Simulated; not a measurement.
DFT, PBE, plane waves, the program's default PAW files: TlF, supercell, atoms displaced (from the phase in space group 225, mp-2175) (F12Tl12), 24 atoms. Basis and mesh were picked for this test and aren't claimed converged.

```json
{
  "cell": "7.85, 7.85, 11.77 Å; 60, 60, 60°",
  "distance_to_the_nearest_atom": "2.67 to 2.76 Å",
  "task": "single point",
  "k mesh": "4×4×2",
  "hamiltonian.xc": "pbe",
  "kind_of_files": "paw",
  "scf.occupations.method": "fermi_dirac",
  "scf.occupations.width": "0.05 eV",
  "scf.initial_density.chi_scale": "0.1",
  "output.forces": "true",
  "binding of workers (--pin)": "off",
  "k-point pools (--kpoint-pools)": "1",
  "memory maximum (--max-ram)": "8GiB",
  "accuracy": "medium (default)",
  "basis.precision": "auto (default)",
  "basis.xc_grid": "2 (default)",
  "scf.eigensolver.kind": "auto (default)",
  "scf.convergence.dr2_threshold": "5.12374e-07 (default)",
  "scf.lower_state_search": "light (default)",
  "k-points after symmetry": "20",
  "bands_at_the_start": "144",
  "electrons": "240",
  "plane waves at Γ": "9983",
  "cutoff (eV)": "420",
  "FFT grid": "54×54×80",
  "symmetry_operations": "1"
}
```

Settings of this run: scf.mixing.algorithm = anderson, scf.mixing.preconditioner = auto, scf.mixing.ndim = 1; 4 threads.

| iteration | dr2 (eV) | Hψ |
|---|---|---|
| 1 | 2.87e2 | 9956 |
| 2 | 6.18e1 | 8737 |
| 3 | 3.71e0 | 6660 |
| 4 | 7.24e-1 | 5893 |
| 5 | 1.70e-1 | 5104 |
| 6 | 7.05e-2 | 3787 |
| 7 | 2.95e-2 | 2894 |
| 8 | 1.40e-2 | 2544 |
| 9 | 6.42e-3 | 2542 |
| 10 | 3.11e-3 | 2542 |
| 11 | 1.48e-3 | 2542 |
| 12 | 7.31e-4 | 2542 |
| 13 | 3.56e-4 | 2544 |
| 14 | 1.78e-4 | 2572 |
| 15 | 8.82e-5 | 2585 |
| 16 | 4.44e-5 | 2619 |
| 17 | 2.23e-5 | 2637 |
| 18 | 1.13e-5 | 2656 |
| 19 | 5.72e-6 | 2658 |
| 20 | 2.91e-6 | 2665 |
| 21 | 1.48e-6 | 2690 |
| 22 | 7.59e-7 | 2741 |
| 23 | 3.87e-7 | 6557 |

It converged after 23 SCF iterations (all cycles of the run, searches included).

Task: Which change of one setting makes this cycle converge in far fewer steps?

Result: This is not unique; one that fits is scf.mixing.ndim = not set (12 SCF iterations (all cycles of the run, searches included)) or scf.mixing.ndim = 4 (12 SCF iterations (all cycles of the run, searches included)) or scf.mixing.ndim = 16 (12 SCF iterations (all cycles of the run, searches included)), all else kept. The first change moves the result by: energy under 0.001 meV/atom, forces (largest component) 0.019 meV/Å. Counts are of single runs.

Keys are those of the program.
